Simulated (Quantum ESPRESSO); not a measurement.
**Worked example: self-consistent single point of SrFe₂AsP (P1, 5 atoms in the cell) in Quantum ESPRESSO**

Method: PBEsol, GBRV 1.5 ultrasoft (PBESOL) pseudopotentials (plane waves; Quantum ESPRESSO).

Input as run:

```fortran
&control
 calculation = 'scf',
 prefix = 'pwscf',
 outdir = './tmp/',
 pseudo_dir = './',
 tprnfor = .true.,
 tstress = .true.,
/
&system
 ibrav = 0,
 nat = 5,
 ntyp = 4,
 ecutwfc = 50,
 ecutrho = 400,
 occupations = 'smearing',
 smearing = 'fd',
 degauss = 0.0073499,
/
&electrons
 conv_thr = 1.0d-9,
 mixing_beta = 0.7,
/
ATOMIC_SPECIES
Sr    87.6200  sr_pbesol_v1.uspp.F.UPF
Fe    55.8450  fe_pbesol_v1.5.uspp.F.UPF
P     30.9738  p_pbesol_v1.5.uspp.F.UPF
As    74.9216  as_pbesol_v1.uspp.F.UPF
CELL_PARAMETERS angstrom
  -1.94052500     1.94052500     5.80998500
   1.94052500    -1.94052500     5.80998500
   1.94052500     1.94052500    -5.80998500
ATOMIC_POSITIONS angstrom
Sr   -0.08531130   -0.02613693   11.66215630
Fe    2.00205905    0.03638484    2.99036442
Fe    0.09284442    1.97827791    2.92705301
P    -0.03749094   -0.08784757    4.04119317
As   -0.03157622    0.03984286    7.42927430
K_POINTS automatic
4 4 6  0 0 0
```

Output (repeated stretches shortened):

```
     G-vector sticks info
     --------------------
     sticks:   dense  smooth     PW     G-vecs:    dense   smooth      PW
     Sum        3617    1811    621                79761    28221    5741

     bravais-lattice index     =            0
     lattice parameter (alat)  =      12.1425  a.u.
     unit-cell volume          =     590.5682 (a.u.)^3
     number of atoms/cell      =            5
     number of atomic types    =            4
     number of electrons       =        52.00
     number of Kohn-Sham states=           31
     kinetic-energy cutoff     =      50.0000  Ry
     charge density cutoff     =     400.0000  Ry
     scf convergence threshold =      1.0E-09
     mixing beta               =       0.7000
     number of iterations used =            8  plain     mixing
     Exchange-correlation= SLA  PW   PSX  PSC
                           (   1   4  10   8   0   0   0)

     crystal axes: (cart. coord. in units of alat)
               a(1) = (  -0.302003   0.302003   0.904206 )
               a(2) = (   0.302003  -0.302003   0.904206 )
               a(3) = (   0.302003   0.302003  -0.904206 )

     reciprocal axes: (cart. coord. in units 2 pi/alat)
               b(1) = (  0.000000  1.655612  0.552971 )
               b(2) = (  1.655612  0.000000  0.552971 )
               b(3) = (  1.655612  1.655612  0.000000 )

     ./sr_pbesol_v1.uspp.F.UPF
     Pseudo is Ultrasoft + core correction, Zval = 10.0
     Using radial grid of  883 points,  6 beta functions with:
     Q(r) pseudized with  6 coefficients,  rinner =    1.400   1.400   1.400
                                                       1.400   1.400

     ./fe_pbesol_v1.5.uspp.F.UPF
     Pseudo is Ultrasoft + core correction, Zval = 16.0
     Using radial grid of  861 points,  6 beta functions with:
     Q(r) pseudized with  8 coefficients,  rinner =    1.000   1.000   1.000
                                                       1.000   1.000

     ./p_pbesol_v1.5.uspp.F.UPF
     Pseudo is Ultrasoft + core correction, Zval =  5.0
     Using radial grid of  903 points,  6 beta functions with:
     Q(r) pseudized with  8 coefficients,  rinner =    1.300   1.300   1.300
                                                       1.300   1.300

     ./as_pbesol_v1.uspp.F.UPF
     Pseudo is Ultrasoft + core correction, Zval =  5.0
     Using radial grid of  875 points,  6 beta functions with:
     Q(r) pseudized with  8 coefficients,  rinner =    1.300   1.300   1.300
                                                       1.300   1.300

     atomic species   valence    mass     pseudopotential
     Sr               10.00    87.62000     Sr( 1.00)
     Fe               16.00    55.84500     Fe( 1.00)
     P                 5.00    30.97380     P ( 1.00)
     As                5.00    74.92160     As( 1.00)

     No symmetry found

   Cartesian axes

     site n.     atom                  positions (alat units)
         1        Sr     tau(   1) = (  -0.0132770  -0.0040677   1.8149771  )
         2        Fe     tau(   2) = (   0.3115797   0.0056626   0.4653893  )
         3        Fe     tau(   3) = (   0.0144493   0.3078787   0.4555362  )
         4        P      tau(   4) = (  -0.0058347  -0.0136717   0.6289294  )
         5        As     tau(   5) = (  -0.0049142   0.0062007   1.1562152  )

     number of k points=   128  Fermi-Dirac smearing, width (Ry)=  0.0073

     Number of k-points >= 100: set verbosity='high' to print them.

     Dense  grid:    79761 G-vectors     FFT dimensions: (  80,  80,  80)

     Smooth grid:    28221 G-vectors     FFT dimensions: (  60,  60,  60)

     Initial potential from superposition of free atoms

     starting charge      49.9688, renormalised to      52.0000

     negative rho (up, down):  6.643E-02 0.000E+00

     Self-consistent Calculation

     iteration #  1     ecut=    50.00 Ry     beta= 0.70
     Davidson diagonalization with overlap
     ethr =  1.00E-02,  avg # of iterations =  2.2

     negative rho (up, down):  6.295E-02 0.000E+00

     total energy              =    -625.68895504 Ry
     estimated scf accuracy    <       1.14929264 Ry

     iteration #  2     ecut=    50.00 Ry     beta= 0.70
     Davidson diagonalization with overlap
     ethr =  2.21E-03,  avg # of iterations =  4.3

     negative rho (up, down):  6.349E-02 0.000E+00

     total energy              =    -624.76261040 Ry
     estimated scf accuracy    <       6.60311450 Ry

     iteration #  3     ecut=    50.00 Ry     beta= 0.70
     Davidson diagonalization with overlap
     ethr =  2.21E-03,  avg # of iterations =  4.2

     negative rho (up, down):  6.421E-02 0.000E+00

     total energy              =    -625.57386920 Ry
     estimated scf accuracy    <       7.55803829 Ry

   [... 9 blocks of this kind left out ...]

     iteration # 13     ecut=    50.00 Ry     beta= 0.70
     Davidson diagonalization with overlap
     ethr =  1.73E-10,  avg # of iterations =  6.0

     negative rho (up, down):  6.570E-02 0.000E+00

     total energy              =    -626.16231094 Ry
     estimated scf accuracy    <       0.00000005 Ry

     iteration # 14     ecut=    50.00 Ry     beta= 0.70
     Davidson diagonalization with overlap
     ethr =  1.03E-10,  avg # of iterations =  2.0

     negative rho (up, down):  6.570E-02 0.000E+00

     End of self-consistent calculation

     Number of k-points >= 100: set verbosity='high' to print the bands.

     the Fermi energy is    11.6492 ev

!    total energy              =    -626.16231095 Ry
     estimated scf accuracy    <          9.5E-10 Ry
     smearing contrib. (-TS)   =      -0.00910182 Ry
     internal energy E=F+TS    =    -626.15320913 Ry

     The total energy is F=E-TS. E is the sum of the following terms:
     one-electron contribution =    -442.35766015 Ry
     hartree contribution      =     243.40545075 Ry
     xc contribution           =    -113.35248383 Ry
     ewald contribution        =    -313.84851590 Ry

     convergence has been achieved in  14 iterations

     negative rho (up, down):  6.570E-02 0.000E+00

     Forces acting on atoms (cartesian axes, Ry/au):

     atom    1 type  1   force =     0.00885661    0.00467877   -0.01626449
     atom    2 type  2   force =    -0.03497030   -0.00659786   -0.01107380
     atom    3 type  2   force =    -0.05113117   -0.03567761    0.01758145
     atom    4 type  3   force =     0.04003679    0.04428843   -0.02497942
     atom    5 type  4   force =     0.03720806   -0.00669173    0.03473626

     Total force =     0.113025     Total SCF correction =     0.000091

     negative rho (up, down):  6.570E-02 0.000E+00
          total   stress  (Ry/bohr**3)                   (kbar)     P=      -54.62
  -0.00031299  -0.00001645  -0.00003493          -46.04       -2.42       -5.14
  -0.00001645  -0.00044583   0.00013411           -2.42      -65.58       19.73
  -0.00003493   0.00013411  -0.00035503           -5.14       19.73      -52.23

   JOB DONE.
```

The run converged in 14 iterations.

The starting cell comes from a database of computed structures (which also holds hypothetical and non-ambient phases and stackings), without a prior relaxation at this level. Its atoms were displaced at random from the sites of space group no. 107. Spin polarisation is off, so a magnetic state, if there is one, cannot be reached. With a pressure of about -5 GPa the cell is away from its equilibrium volume at this level. Forces in this geometry exceed 1 eV/Å.

Cost on one core of a shared machine: roughly 10 min.
